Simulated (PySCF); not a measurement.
PySCF input for FH5O2Si2, SMILES O[Si@@H](F)O[SiH3], TDA-PBE/def2-SVPD. Coordinates come from a B3LYP-D3(BJ)/def2-SVP optimisation. The structure was generated by enumeration; whether it is a known compound was not checked. The values are those of a single conformer.

```python
import numpy as np
from pyscf import gto, scf, dft, tdscf

mol = gto.M(
    atom='''
    O     1.81712186   -0.14165480   -1.39041792
    Si    0.28843501   -0.47002972   -0.89077820
    F     0.26812848   -1.80966012    0.02791085
    O    -0.30312354    0.73710579    0.05231125
    Si   -1.16068172    1.07643589    1.44247080
    H     2.45607330    0.17394953   -0.74023950
    H    -0.53005143   -0.70180650   -2.08732467
    H    -2.38943005    0.23634397    1.51082676
    H    -1.53621741    2.51429715    1.40738733
    H    -0.31406344    0.81086239    2.63930963
    ''',
    basis='def2-SVPD',
    charge=0,
    spin=0,
    max_memory=1600,
    verbose=4,
)
mf = dft.RKS(mol, xc='pbe').density_fit(auxbasis='def2-universal-jkfit')
mf.grids.level = 3
mf.conv_tol = 1e-9
mf.max_cycle = 100
mf.kernel()
mf.grids = dft.Grids(mol).set(level=1).build(with_non0tab=True)  # coarser grid for the response kernel
td = tdscf.TDA(mf)
td.singlet = True
td.nstates = 10
td.conv_tol = 1e-4
td.positive_eig_threshold = 1e-6
td.kernel(x0=td.get_init_guess(mf, 15))
td.analyze()
tt = tdscf.TDA(mf)
tt.singlet = False
tt.nstates = 4
tt.conv_tol = 1e-4
tt.positive_eig_threshold = 1e-6
tt.kernel(x0=tt.get_init_guess(mf, 9))
tt.analyze(verbose=3)
```

Program output:

```
PySCF version 2.14.0

[INPUT] verbose = 4
[INPUT] num. atoms = 10
[INPUT] num. electrons = 58
[INPUT] charge = 0
[INPUT] spin (= nelec alpha-beta = 2S) = 0
[INPUT] symmetry False subgroup None
[INPUT] Mole.unit = angstrom
[INPUT] Symbol           X                Y                Z      unit          X                Y                Z       unit  Magmom
[INPUT]  1 O      1.817121860000  -0.141654800000  -1.390417920000 AA    3.433862650360  -0.267688776230  -2.627509067487 Bohr   0.0
[INPUT]  2 Si     0.288435010000  -0.470029720000  -0.890778200000 AA    0.545063173636  -0.888227441206  -1.683326835733 Bohr   0.0
[INPUT]  3 F      0.268128480000  -1.809660120000   0.027910850000 AA    0.506689393396  -3.419762005348   0.052743862404 Bohr   0.0
[INPUT]  4 O     -0.303123540000   0.737105790000   0.052311250000 AA   -0.572820472509   1.392928067931   0.098853935734 Bohr   0.0
[INPUT]  5 Si    -1.160681720000   1.076435890000   1.442470800000 AA   -2.193370568589   2.034169022752   2.725874754682 Bohr   0.0
[INPUT]  6 H      2.456073300000   0.173949530000  -0.740239500000 AA    4.641305878857   0.328716971197  -1.398849921585 Bohr   0.0
[INPUT]  7 H     -0.530051430000  -0.701806500000  -2.087324670000 AA   -1.001652034634  -1.326222077440  -3.944471959348 Bohr   0.0
[INPUT]  8 H     -2.389430050000   0.236343970000   1.510826760000 AA   -4.515368388306   0.446625374492   2.855048798064 Bohr   0.0
[INPUT]  9 H     -1.536217410000   2.514297150000   1.407387330000 AA   -2.903030172689   4.751333009274   2.659576604883 Bohr   0.0
[INPUT] 10 H     -0.314063440000   0.810862390000   2.639309630000 AA   -0.593493887339   1.532307841810   4.987572358627 Bohr   0.0

nuclear repulsion = 313.419931647102
number of shells = 67
number of NR pGTOs = 233
number of NR cGTOs = 157
basis = def2-SVPD
ecp = {}


[settings echo left out]
init E= -831.794129774301
  HOMO = -0.345127109927062  LUMO = -0.0683352223987068  gap/eV = 7.53189
cycle= 1 E= -831.309992951341  delta_E= 0.484  |g|= 1.15  |ddm|= 4.23
  HOMO = -0.123138751148368  LUMO = -0.0153197196070103  gap/eV = 2.93391
cycle= 2 E= -830.323216308441  delta_E= 0.987  |g|= 2.48  |ddm|= 3.25
  HOMO = -0.287701094517559  LUMO = -0.0421957024583133  gap/eV = 6.68054
cycle= 3 E= -831.543816459287  delta_E= -1.22  |g|= 0.207  |ddm|= 2.37
  HOMO = -0.277075916760054  LUMO = -0.0353658163574164  gap/eV = 6.57727
cycle= 4 E= -831.548294008815  delta_E= -0.00448  |g|= 0.177  |ddm|= 0.418
  HOMO = -0.283222124703375  LUMO = -0.0364801117723585  gap/eV = 6.71419
cycle= 5 E= -831.553566778738  delta_E= -0.00527  |g|= 0.0247  |ddm|= 0.151
  HOMO = -0.283082779886711  LUMO = -0.036942093261819  gap/eV = 6.69783
cycle= 6 E= -831.553711720539  delta_E= -0.000145  |g|= 0.0104  |ddm|= 0.0417
  HOMO = -0.283210902500374  LUMO = -0.0369122769678674  gap/eV = 6.70213
cycle= 7 E= -831.553729387884  delta_E= -1.77e-05  |g|= 0.00337  |ddm|= 0.0113
  HOMO = -0.283049290514857  LUMO = -0.0368087013560423  gap/eV = 6.70055
cycle= 8 E= -831.553731720585  delta_E= -2.33e-06  |g|= 0.000465  |ddm|= 0.0045
  HOMO = -0.283106028710579  LUMO = -0.0368370197641297  gap/eV = 6.70132
cycle= 9 E= -831.553731769961  delta_E= -4.94e-08  |g|= 8.89e-05  |ddm|= 0.000792
  HOMO = -0.283114522985647  LUMO = -0.0368436064055588  gap/eV = 6.70137
cycle= 10 E= -831.553731771867  delta_E= -1.91e-09  |g|= 1.93e-05  |ddm|= 0.000179
  HOMO = -0.28311435701768  LUMO = -0.036842400996612  gap/eV = 6.70140
cycle= 11 E= -831.553731771977  delta_E= -1.1e-10  |g|= 8.9e-06  |ddm|= 5.27e-05
  HOMO = -0.283113859484131  LUMO = -0.0368427980812531  gap/eV = 6.70138
Extra cycle  E= -831.553731771966  delta_E= 1.05e-11  |g|= 1.11e-05  |ddm|= 2.88e-05
converged SCF energy = -831.553731771966
tot grids = 40848
Overwritten attributes  positive_eig_threshold  of <class 'pyscf.tdscf.rks.TDA'>


******** <class 'pyscf.tdscf.rks.TDA'> for <class 'pyscf.df.df_jk.DFRKS'> ********
nstates = 10 singlet
deg_eia_thresh = 1.000e-03
wfnsym = None
conv_tol = 0.0001
eigh lindep = 1e-12
eigh level_shift = 0
eigh max_cycle = 100


Excitation energies (eV)
[6.80763777 6.95495485 7.38595723 7.4304872  7.53754747 7.75874245
 7.91958093 8.09495359 8.17489167 8.20903441]

** Singlet excitation energies and oscillator strengths **
Excited State   1:      6.80764 eV    182.13 nm  f=0.0064
      29 -> 30       -0.70431
Excited State   2:      6.95495 eV    178.27 nm  f=0.0024
      28 -> 30       -0.70335
Excited State   3:      7.38596 eV    167.86 nm  f=0.0095
      27 -> 30        0.35528
      29 -> 31       -0.60666
Excited State   4:      7.43049 eV    166.86 nm  f=0.0155
      27 -> 30        0.56717
      28 -> 31       -0.24125
      29 -> 31        0.33786
Excited State   5:      7.53755 eV    164.49 nm  f=0.0056
      27 -> 30       -0.21731
      28 -> 31       -0.65867
Excited State   6:      7.75874 eV    159.80 nm  f=0.0503
      29 -> 32       -0.69755
Excited State   7:      7.91958 eV    156.55 nm  f=0.0305
      28 -> 32       -0.69349
Excited State   8:      8.09495 eV    153.16 nm  f=0.0093
      25 -> 30        0.10895
      26 -> 30       -0.24605
      27 -> 31       -0.63513
Excited State   9:      8.17489 eV    151.66 nm  f=0.0351
      26 -> 30        0.53836
      27 -> 31       -0.16889
      28 -> 34       -0.10982
      29 -> 33       -0.37248
Excited State  10:      8.20903 eV    151.03 nm  f=0.0147
      26 -> 30       -0.32179
      27 -> 31        0.21253
      29 -> 33       -0.55735

** Transition electric dipole moments (AU) **
state          X           Y           Z        Dip. S.      Osc.
  1        -0.1895      0.0314      0.0345      0.0381      0.0064
  2        -0.0801      0.0590      0.0652      0.0141      0.0024
  3         0.1406     -0.0174     -0.1806      0.0527      0.0095
  4        -0.1801      0.1850      0.1350      0.0849      0.0155
  5         0.0715     -0.1454      0.0646      0.0304      0.0056
  6        -0.4631     -0.1452     -0.1700      0.2644      0.0503
  7        -0.0960     -0.2775      0.2668      0.1574      0.0305
  8        -0.1245      0.1741     -0.0305      0.0467      0.0093
  9         0.4065      0.0967     -0.0223      0.1751      0.0351
 10        -0.0101     -0.2525      0.0969      0.0732      0.0147

** Transition velocity dipole moments (imaginary part, AU) **
state          X           Y           Z        Dip. S.      Osc.
  1        -0.0420      0.0072      0.0112      0.0019      0.0052
  2        -0.0140      0.0035      0.0143      0.0004      0.0011
  3         0.0296      0.0016     -0.0496      0.0033      0.0082
  4        -0.0284      0.0459      0.0375      0.0043      0.0105
  5         0.0178     -0.0470      0.0145      0.0027      0.0066
  6        -0.1273     -0.0343     -0.0480      0.0197      0.0460
  7        -0.0220     -0.0796      0.0730      0.0121      0.0278
  8        -0.0342      0.0498     -0.0048      0.0037      0.0082
  9         0.0900      0.0221     -0.0113      0.0087      0.0193
 10         0.0076     -0.0562      0.0336      0.0043      0.0096

** Transition magnetic dipole moments (imaginary part, AU) **
state          X           Y           Z
  1         0.0383     -0.9422      0.1337
  2         0.6505      0.2653      0.2472
  3        -0.0632     -0.1316     -0.1490
  4        -0.4671      0.1476     -0.4704
  5         0.6668      0.0653      0.6091
  6         0.1230      0.2049     -0.3406
  7        -0.4298     -0.1745     -0.2606
  8        -0.1483      0.0251     -0.5363
  9         0.3819     -0.8678     -0.1211
 10         0.5159      0.0639     -0.3661


******** <class 'pyscf.tdscf.rks.TDA'> for <class 'pyscf.df.df_jk.DFRKS'> ********
nstates = 4 triplet
deg_eia_thresh = 1.000e-03
wfnsym = None
conv_tol = 0.0001
eigh lindep = 1e-12
eigh level_shift = 0
eigh max_cycle = 100


Excitation energies (eV)
[6.51229597 6.67414098 7.18702437 7.26758521]

** Triplet excitation energies and oscillator strengths **
Excited State   1:      6.51230 eV    190.38 nm  f=0.0000
Excited State   2:      6.67414 eV    185.77 nm  f=0.0000
Excited State   3:      7.18702 eV    172.51 nm  f=0.0000
Excited State   4:      7.26759 eV    170.60 nm  f=0.0000
```

The run converged.

Cost: about 100 core-seconds (a rough figure).
